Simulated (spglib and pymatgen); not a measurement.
Nb2CrSe4 structure problem

An unreduced description of a crystal follows.

```
CELL_PARAMETERS angstrom
      6.53812    -0.54152    -3.14882
      2.06872     4.47690    -5.38525
     -0.46460    -1.43621     6.20868
ATOMIC_POSITIONS crystal
  Cr 0.44941 0.36167 0.19479
  Nb 0.93603 0.61836 0.25914
  Nb 0.96279 0.10498 0.13044
  Se 0.65003 0.26136 0.84959
  Se 0.24879 0.46198 0.53999
  Se 0.17799 0.99738 0.53544
  Se 0.72083 0.72596 0.85414
```

Question: Find the space group, the conventional cell and the occupied Wyckoff positions.

Answer: Monoclinic, point group 2/m, Pearson symbol mS14; the primitive cell holds 7 atoms. Sites, in one of the equivalent choices of origin:

Space group C2/m (No. 12); a = 13.717 Å, b = 3.535 Å, c = 6.390 Å, α = γ = 90.00°, β = 115.72°

```
atom  site  symmetry       x       y       z
----  ----  --------  ------  ------  ------
Nb      4i         m  0.2567  0.0000  0.3210
Cr      2a       2/m  0.0000  0.0000  0.0000
Se      4i         m  0.1003  0.0000  0.4455
Se      4i         m  0.3643  0.0000  0.0236
```

Coordinates from mp-7443 of the Materials Project (computed, not measured). (spglib and pymatgen; tolerance 0.01 Å.)
